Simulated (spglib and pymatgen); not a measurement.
Space group P2₁/c (No. 14); a = 5.2799 Å, b = 5.5998 Å, c = 9.2064 Å, α = γ = 90.00°, β = 124.59°

```json
[
 {"atom": "Y", "site": "4e", "symmetry": "1", "x": "0.2296", "y": "0.9293", "z": "0.2487"},
 {"atom": "Mn", "site": "2b", "symmetry": "-1", "x": "0.5000", "y": "0.5000", "z": "0.5000"},
 {"atom": "Ni", "site": "2c", "symmetry": "-1", "x": "0.0000", "y": "0.0000", "z": "0.5000"},
 {"atom": "O", "site": "4e", "symmetry": "1", "x": "0.8505", "y": "0.1881", "z": "0.0525"},
 {"atom": "O", "site": "4e", "symmetry": "1", "x": "0.2589", "y": "0.2073", "z": "0.4425"},
 {"atom": "O", "site": "4e", "symmetry": "1", "x": "0.6343", "y": "0.0372", "z": "0.2424"}
]
```

Problem. Expand the sites to the full conventional cell.

Solution. 20 atoms, in fractional coordinates:

| atom | x | y | z |
|---|---|---|---|
| Y | 0.2296 | 0.5707 | 0.7487 |
| Y | 0.2296 | 0.9293 | 0.2487 |
| Y | 0.7704 | 0.0707 | 0.7513 |
| Y | 0.7704 | 0.4293 | 0.2513 |
| Mn | 0.5000 | 0.0000 | 0.0000 |
| Mn | 0.5000 | 0.5000 | 0.5000 |
| Ni | 0.0000 | 0.0000 | 0.5000 |
| Ni | 0.0000 | 0.5000 | 0.0000 |
| O | 0.1495 | 0.6881 | 0.4475 |
| O | 0.1495 | 0.8119 | 0.9475 |
| O | 0.8505 | 0.1881 | 0.0525 |
| O | 0.8505 | 0.3119 | 0.5525 |
| O | 0.2589 | 0.2073 | 0.4425 |
| O | 0.2589 | 0.2927 | 0.9425 |
| O | 0.7411 | 0.7073 | 0.0575 |
| O | 0.7411 | 0.7927 | 0.5575 |
| O | 0.3657 | 0.5372 | 0.2576 |
| O | 0.3657 | 0.9628 | 0.7576 |
| O | 0.6343 | 0.0372 | 0.2424 |
| O | 0.6343 | 0.4628 | 0.7424 |

Coordinates from mp-19192 of the Materials Project (computed, not measured). (spglib and pymatgen; tolerance 0.01 Å.)
